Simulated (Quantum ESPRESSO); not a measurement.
# Bands by layer and vacuum level of monolayer T-SnSe2, strain +4 %, part 2 of 5

How far below the vacuum do the levels of monolayer T-SnSe2, strain +4 % lie, and where along the normal do they sit? Spin–orbit coupling is left out of the bands unless a step names it.

Quantum ESPRESSO 7.5; DFT, PBEsol, plane waves, ultrasoft GBRV pseudopotentials, scalar-relativistic.

So far: Starting point; Projected DOS and spectra.

## Step 3: Relaxation

System of this step: SnSe2. The cell holds 3 atoms: 2 Se and 1 Sn. Cell: a = 3.963 Å, b = 3.963 Å, c = 18.056 Å, α = 90.0°, β = 90.0°, γ = 120.0°. It derives from SnSe2. How the cell was made: sheets cut from a layered crystal; 1 sheet; biaxial strain (%): 4. Regions: L1, 1 atom (1 Se); L2, 1 atom (1 Sn); L3, 1 atom (1 Se). Vacuum lies along c.

The cut or typed positions aren't at rest, and spectra shift with geometry, so the relaxation comes first. A dispersion term is on.

File relax.in:

```
&control
  calculation = 'relax'
  prefix = 'pes'
  outdir = './tmp'
  pseudo_dir = './pp'
  tprnfor = .true.
  nstep = 45
  forc_conv_thr = 0.00117
/
&system
  ibrav = 0
  nat = 3
  ntyp = 2
  ecutwfc = 40.0
  ecutrho = 200.0
  occupations = 'smearing'
  nbnd = 21
  smearing = 'fd'
  degauss = 0.00147
  vdw_corr = 'dft-d3'
  dftd3_version = 4
/
&electrons
  conv_thr = 1.8e-08
  mixing_beta = 0.3
  electron_maxstep = 120
  mixing_mode = 'local-TF'
/
&ions
/
ATOMIC_SPECIES
Se 78.9710 se_pbesol_v1.uspp.F.UPF
Sn 118.7100 sn_pbesol_v1.4.uspp.F.UPF
CELL_PARAMETERS angstrom
 3.963440000 0.000000000 0.000000000
 -1.981720000 3.432439727 0.000000000
 0.000000000 0.000000000 18.055728000
ATOMIC_POSITIONS crystal
Se 0.333333333 0.666666667 0.584619352
Sn 0.000000000 0.000000000 0.500000000
Se 0.666666667 0.333333333 0.415380648
K_POINTS automatic
6 6 1 0 0 0
```

Run with:

```
OMP_NUM_THREADS=1 mpirun -n 4 pw.x -nk 4 -in relax.in > relax.out
```

What it wrote:

```text
[banner, memory and clock lines left out]
Program PWSCF v.7.5 starts

          URL

     Message from routine setup:
     using ibrav=0 with symmetry is DISCOURAGED, use correct ibrav instead

     G-vector sticks info

     bravais-lattice index     =            0
     lattice parameter (alat)  =       7.4898  a.u.
     unit-cell volume          =    1657.6270 (a.u.)^3
     number of atoms/cell      =            3
     number of atomic types    =            2
     number of electrons       =        26.00
     number of Kohn-Sham states=           21
     kinetic-energy cutoff     =      40.0000  Ry
     charge density cutoff     =     200.0000  Ry
     scf convergence threshold =      1.8E-08
     mixing beta               =       0.3000
     number of iterations used =            8  local-TF  mixing
     energy convergence thresh.=      1.0E-04
     force convergence thresh. =      1.2E-03
     Exchange-correlation= SLA  PW   PSX  PSC
                           (   1   4  10   8   0   0   0)
     nstep                     =           45

     celldm(1)=   7.489816  celldm(2)=   0.000000  celldm(3)=   0.000000
     celldm(4)=   0.000000  celldm(5)=   0.000000  celldm(6)=   0.000000

     crystal axes: (cart. coord. in units of alat)
               a(1) = (   1.000000   0.000000   0.000000 )
               a(2) = (  -0.500000   0.866025   0.000000 )
               a(3) = (   0.000000   0.000000   4.555570 )

     reciprocal axes: (cart. coord. in units 2 pi/alat)
               b(1) = (  1.000000  0.577350 -0.000000 )
               b(2) = (  0.000000  1.154701  0.000000 )
               b(3) = (  0.000000 -0.000000  0.219512 )

     PseudoPot. # 1 for Se read from file:
     ./pp/se_pbesol_v1.uspp.F.UPF
     Pseudo is Ultrasoft + core correction, Zval =  6.0
     Generated by new atomic code, or converted to UPF format
     Using radial grid of  877 points,  6 beta functions with:
                l(1) =   0
                l(2) =   0
                l(3) =   1
                l(4) =   1
                l(5) =   2
                l(6) =   2
     Q(r) pseudized with  8 coefficients,  rinner =    1.300   1.300   1.300
                                                       1.300   1.300

     PseudoPot. # 2 for Sn read from file:
     ./pp/sn_pbesol_v1.4.uspp.F.UPF
     Pseudo is Ultrasoft + core correction, Zval = 14.0
     Generated by new atomic code, or converted to UPF format
     Using radial grid of  891 points,  6 beta functions with:
                l(1) =   0
                l(2) =   0
                l(3) =   1
                l(4) =   1
                l(5) =   2
                l(6) =   2
     Q(r) pseudized with  8 coefficients,  rinner =    1.350   1.350   1.350
                                                       1.350   1.350

     atomic species   valence    mass     pseudopotential
     Se                6.00    78.97100     Se( 1.00)
     Sn               14.00   118.71000     Sn( 1.00)

     12 Sym. Ops., with inversion, found

   Cartesian axes

     site n.     atom                  positions (alat units)
         1        Se     tau(   1) = (  -0.0000000   0.5773503   2.6632743  )
         2        Sn     tau(   2) = (   0.0000000   0.0000000   2.2777850  )
         3        Se     tau(   3) = (   0.5000000   0.2886751   1.8922956  )

     DFT-D3 Dispersion Correction (3-body terms):
       Reference C6 values for interpolation:

         atom   Coordination number   C6
         Se         0.000           427.35
         Se         0.990           427.57
         Se         1.981           421.05
         Sn         0.000          1255.14
         Sn         0.951          1084.09
         Sn         1.950          1010.83
         Sn         2.926           818.29
         Sn         3.912           672.20

       Values used:

         atom   Coordination number  R0_AB[au]  C6      C8
         Se         2.909            3.332    421.05  29958.37
         Sn         5.967            3.957    672.20  84369.06
         Se         2.909            3.332    421.05  29958.37

         Molecular C6 ( Ry / a.u.^6 ) =      4481.92

     number of k points=     7  Fermi-Dirac smearing, width (Ry)=  0.0015
                       cart. coord. in units 2pi/alat
        k(    1) = (   0.0000000   0.0000000   0.0000000), wk =   0.0555556
        k(    2) = (   0.0000000   0.1924501   0.0000000), wk =   0.3333333
        k(    3) = (   0.0000000   0.3849002   0.0000000), wk =   0.3333333
        k(    4) = (   0.0000000  -0.5773503   0.0000000), wk =   0.1666667
        k(    5) = (   0.1666667   0.2886751   0.0000000), wk =   0.3333333
        k(    6) = (   0.1666667   0.4811252   0.0000000), wk =   0.6666667
        k(    7) = (   0.3333333   0.5773503   0.0000000), wk =   0.1111111

     Dense  grid:    79041 G-vectors     FFT dimensions: (  36,  36, 160)

     Smooth grid:    56549 G-vectors     FFT dimensions: (  32,  32, 144)

     Initial potential from superposition of free atoms

     starting charge      24.9998, renormalised to      26.0000

     negative rho (up, down):  2.227E-04 0.000E+00
     Starting wfcs are   17 randomized atomic wfcs +    4 random wfcs

     per-process dynamical memory:    63.7 Mb

     Self-consistent Calculation

     iteration #  1     ecut=    40.00 Ry     beta= 0.30
     Davidson diagonalization with overlap
     ethr =  1.00E-02,  avg # of iterations =  8.6

     negative rho (up, down):  1.984E-04 0.000E+00

     total energy              =    -245.74784169 Ry
     estimated scf accuracy    <       0.49746158 Ry

     iteration #  2     ecut=    40.00 Ry     beta= 0.30
     Davidson diagonalization with overlap
     ethr =  1.91E-03,  avg # of iterations =  1.7

     negative rho (up, down):  4.539E-04 0.000E+00

     total energy              =    -245.54849696 Ry
     estimated scf accuracy    <       0.32325722 Ry

     iteration #  3     ecut=    40.00 Ry     beta= 0.30
     Davidson diagonalization with overlap
     ethr =  1.24E-03,  avg # of iterations =  3.6

     negative rho (up, down):  5.911E-04 0.000E+00

     total energy              =    -245.62263838 Ry
     estimated scf accuracy    <       0.00905810 Ry

     iteration #  4     ecut=    40.00 Ry     beta= 0.30
     Davidson diagonalization with overlap
     ethr =  3.48E-05,  avg # of iterations =  9.0

     negative rho (up, down):  1.801E-03 0.000E+00

     total energy              =    -245.62127816 Ry
     estimated scf accuracy    <       0.00434608 Ry

     iteration #  5     ecut=    40.00 Ry     beta= 0.30
     Davidson diagonalization with overlap
     ethr =  1.67E-05,  avg # of iterations =  2.9

     negative rho (up, down):  1.895E-03 0.000E+00

     total energy              =    -245.62099589 Ry
     estimated scf accuracy    <       0.00144721 Ry

     iteration #  6     ecut=    40.00 Ry     beta= 0.30
     Davidson diagonalization with overlap
     ethr =  5.57E-06,  avg # of iterations =  3.0

     negative rho (up, down):  2.156E-03 0.000E+00

     total energy              =    -245.62134257 Ry
     estimated scf accuracy    <       0.00008700 Ry

     iteration #  7     ecut=    40.00 Ry     beta= 0.30
     Davidson diagonalization with overlap
     ethr =  3.35E-07,  avg # of iterations =  4.7

     negative rho (up, down):  2.142E-03 0.000E+00

     total energy              =    -245.62137133 Ry
     estimated scf accuracy    <       0.00003464 Ry

     iteration #  8     ecut=    40.00 Ry     beta= 0.30
     Davidson diagonalization with overlap
     ethr =  1.33E-07,  avg # of iterations =  2.0

     negative rho (up, down):  1.191E-03 0.000E+00

     total energy              =    -245.62134509 Ry
     estimated scf accuracy    <       0.00002585 Ry

     iteration #  9     ecut=    40.00 Ry     beta= 0.30
     Davidson diagonalization with overlap
     ethr =  9.94E-08,  avg # of iterations =  5.0

     negative rho (up, down):  1.055E-03 0.000E+00

     total energy              =    -245.62134816 Ry
     estimated scf accuracy    <       0.00001190 Ry

     iteration # 10     ecut=    40.00 Ry     beta= 0.30
     Davidson diagonalization with overlap
     ethr =  4.58E-08,  avg # of iterations =  2.3

     negative rho (up, down):  4.225E-04 0.000E+00

     total energy              =    -245.62133762 Ry
     estimated scf accuracy    <       0.00000684 Ry

     iteration # 11     ecut=    40.00 Ry     beta= 0.30
     Davidson diagonalization with overlap
     ethr =  2.63E-08,  avg # of iterations =  6.0

     negative rho (up, down):  4.072E-04 0.000E+00

     total energy              =    -245.62133923 Ry
     estimated scf accuracy    <       0.00000161 Ry

     iteration # 12     ecut=    40.00 Ry     beta= 0.30
     Davidson diagonalization with overlap
     ethr =  6.21E-09,  avg # of iterations =  3.7

     negative rho (up, down):  3.723E-04 0.000E+00

     total energy              =    -245.62133944 Ry
     estimated scf accuracy    <       0.00000049 Ry

     iteration # 13     ecut=    40.00 Ry     beta= 0.30
     Davidson diagonalization with overlap
     ethr =  1.88E-09,  avg # of iterations =  3.0

     negative rho (up, down):  3.584E-04 0.000E+00

     End of self-consistent calculation

          k = 0.0000 0.0000 0.0000 (  7095 PWs)   bands (ev):

   -23.2570 -23.2570 -23.2381 -23.2240 -23.2240 -15.4731 -14.1333  -7.5315
    -2.9182  -2.9155  -2.9155  -2.5212  -2.5212  -1.0599   0.3961   2.0624
     2.0624   3.4611   3.7062   4.4897   5.7897

          k = 0.0000 0.1925 0.0000 (  7123 PWs)   bands (ev):

   -23.2669 -23.2525 -23.2336 -23.2259 -23.2211 -15.2405 -13.9957  -7.7446
    -4.4375  -3.5711  -3.4373  -2.8319  -2.3687  -0.3197   1.2719   2.3968
     2.6218   3.8384   3.9620   4.9652   5.0505

          k = 0.0000 0.3849 0.0000 (  7085 PWs)   bands (ev):

   -23.2880 -23.2483 -23.2353 -23.2177 -23.2103 -14.6335 -13.7490  -8.5794
    -5.8236  -4.3057  -4.1968  -2.7043  -2.4905  -1.0195   1.7575   3.3644
     3.3687   4.2477   4.7674   5.2499   5.8823

          k = 0.0000-0.5774 0.0000 (  7070 PWs)   bands (ev):

   -23.2988 -23.2479 -23.2379 -23.2117 -23.2032 -14.1312 -13.7455  -9.1646
    -6.3400  -4.5867  -4.2179  -2.7072  -2.5829  -1.4757   1.7299   3.5366
     3.5845   3.6372   6.3491   6.3829   6.5751

          k = 0.1667 0.2887 0.0000 (  7095 PWs)   bands (ev):

   -23.2783 -23.2529 -23.2284 -23.2277 -23.2125 -14.8157 -13.7975  -8.2882
    -5.2837  -4.8961  -3.5938  -3.0656  -2.5323  -0.2621   2.1842   2.8165
     3.2501   4.2089   4.6438   5.1400   5.4564

          k = 0.1667 0.4811 0.0000 (  7062 PWs)   bands (ev):

   -23.2889 -23.2557 -23.2315 -23.2166 -23.2072 -14.1877 -13.6862  -9.0810
    -6.0495  -5.2063  -4.4384  -3.0531  -2.5601  -0.6083   2.7353   3.0701
     3.6995   4.3104   5.6635   6.1408   6.3868

          k = 0.3333 0.5774 0.0000 (  7032 PWs)   bands (ev):

   -23.2738 -23.2738 -23.2182 -23.2182 -23.2160 -13.7924 -13.7924  -9.3365
    -5.7096  -5.7096  -5.2573  -2.8270  -2.8270  -0.3110   3.2787   3.2787
     4.1970   5.4534   6.1107   6.1108   6.4097

     the Fermi energy is    -1.9168 ev

!    total energy              =    -245.62133955 Ry
     estimated scf accuracy    <       0.00000002 Ry
     smearing contrib. (-TS)   =      -0.00000000 Ry
     internal energy E=F+TS    =    -245.62133955 Ry

     The total energy is F=E-TS. E is the sum of the following terms:
     one-electron contribution =    -661.06169543 Ry
     hartree contribution      =     337.28627577 Ry
     xc contribution           =    -101.31805848 Ry
     ewald contribution        =     179.51401965 Ry
     DFT-D3 Dispersion         =      -0.04188106 Ry

     convergence has been achieved in  13 iterations

     negative rho (up, down):  3.584E-04 0.000E+00

     Forces acting on atoms (cartesian axes, Ry/au):

     atom    1 type  1   force =    -0.00000000    0.00000000   -0.00065846
     atom    2 type  2   force =     0.00000000    0.00000000    0.00000000
     atom    3 type  1   force =     0.00000000   -0.00000000    0.00065846

     Total force =     0.000931     Total SCF correction =     0.000145
     SCF correction compared to forces is large: reduce conv_thr to get better values

     BFGS Geometry Optimization
     Energy error            =      8.7E-07 Ry
     Gradient error          =      6.6E-04 Ry/Bohr

     bfgs converged in   1 scf cycles and   0 bfgs steps
     (criteria: energy <  1.0E-04 Ry, force <  1.2E-03 Ry/Bohr)

     End of BFGS Geometry Optimization

     Final energy             =    -245.6213395510 Ry
Begin final coordinates

ATOMIC_POSITIONS (crystal)
Se               0.3333333330        0.6666666670        0.5846193520
Sn               0.0000000000        0.0000000000        0.5000000000
Se               0.6666666670        0.3333333330        0.4153806480
End final coordinates

     XML data file, charge density, pseudopotentials, collected wavefunctions

                                        0.00s GPU  (     132 calls)
```

Elapsed: 15 s, on 4 MPI ranks of Arm Neoverse V1, shared host.

Hardly anything moved in the relaxation; the energy changed by under 0.2 meV an atom.

Numbers from this step:

```yaml
free_energy: -3341.8486 eV
fermi_energy: -1.917 eV
gap_on_the_k_mesh: 0.8931 eV
```

[end of part 2 of 5]

[Logs are printed without paths, hosts, clocks, repeated set-up lines and the standing remarks that a program may print on its own settings, such as how far it seeks lower states.]

[Hosts, paths, dates, database ids (printed as entryN), source tags and the programs' standing remarks are cut or masked in the printed files.]

[Maps of the electrostatic potential energy from the unnamed code leave out the sawtooth potential of an applied field or a dipole correction, so their vacuum need not be flat; work functions include it.]
